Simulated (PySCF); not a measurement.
Gas-phase reaction: H₂Se + 2 C₄H₆ (butadiene) → Se(CH₃)₂ + 2 C₃H₄ (allene)

Method: PySCF energies plus ideal-gas RRHO corrections (1 bar). † marks an energy on the PBE0/def2-TZVP geometry and frequencies. MP2 and CCSD(T) freeze the core. All species are closed-shell singlets. Se: all electrons, no relativistic terms. MP2 isn't extrapolated to the basis-set limit. CCSD(T) isn't extrapolated to the basis-set limit.

PBE/def2-TZVP† gives ΔH°(298 K) = 106 kJ.

Problem. What do CCSD(T)/def2-TZVPP†, MP2/def2-SVP†, BLYP/def2-TZVP† give?

Solution. CCSD(T)/def2-TZVPP†: 128 kJ; MP2/def2-SVP†: 160 kJ; BLYP/def2-TZVP†: 108 kJ. For scale, ΔH°(298 K) is 106 kJ at this level, 112 kJ at ωB97M-V/def2-TZVP†, and runs from 101 to 163 kJ over the 20 levels computed.
